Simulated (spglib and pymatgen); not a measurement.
Space group C2 (No. 5); a = 6.992 Å, b = 9.130 Å, c = 4.962 Å, α = γ = 90.00°, β = 102.19°

| atom | site | symmetry | x | y | z |
|---|---|---|---|---|---|
| Dy | 2a | 2 | 0.0000 | 0.6982 | 0.0000 |
| Dy | 2a | 2 | 0.0000 | 0.3097 | 0.0000 |
| Ge | 4c | 1 | 0.2290 | 0.0054 | 0.4101 |
| O | 4c | 1 | 0.2380 | 0.8470 | 0.2134 |
| O | 4c | 1 | 0.2418 | 0.1634 | 0.2133 |
| O | 4c | 1 | 0.1014 | 0.5035 | 0.2758 |
| O | 2b | 2 | 0.5000 | 0.5144 | 0.5000 |

Expand the sites to the full conventional cell.

22 atoms, in fractional coordinates:

```tsv
atom	x	y	z
Dy	0.0000	0.6982	0.0000
Dy	0.5000	0.1982	0.0000
Dy	0.0000	0.3097	0.0000
Dy	0.5000	0.8097	0.0000
Ge	0.2290	0.0054	0.4101
Ge	0.2710	0.5054	0.5899
Ge	0.7290	0.5054	0.4101
Ge	0.7710	0.0054	0.5899
O	0.2380	0.8470	0.2134
O	0.2620	0.3470	0.7866
O	0.7380	0.3470	0.2134
O	0.7620	0.8470	0.7866
O	0.2418	0.1634	0.2133
O	0.2582	0.6634	0.7867
O	0.7418	0.6634	0.2133
O	0.7582	0.1634	0.7867
O	0.1014	0.5035	0.2758
O	0.3986	0.0035	0.7242
O	0.6014	0.0035	0.2758
O	0.8986	0.5035	0.7242
O	0.0000	0.0144	0.5000
O	0.5000	0.5144	0.5000
```

Coordinates from mp-768241 of the Materials Project (computed, not measured). (spglib and pymatgen; tolerance 0.01 Å.)
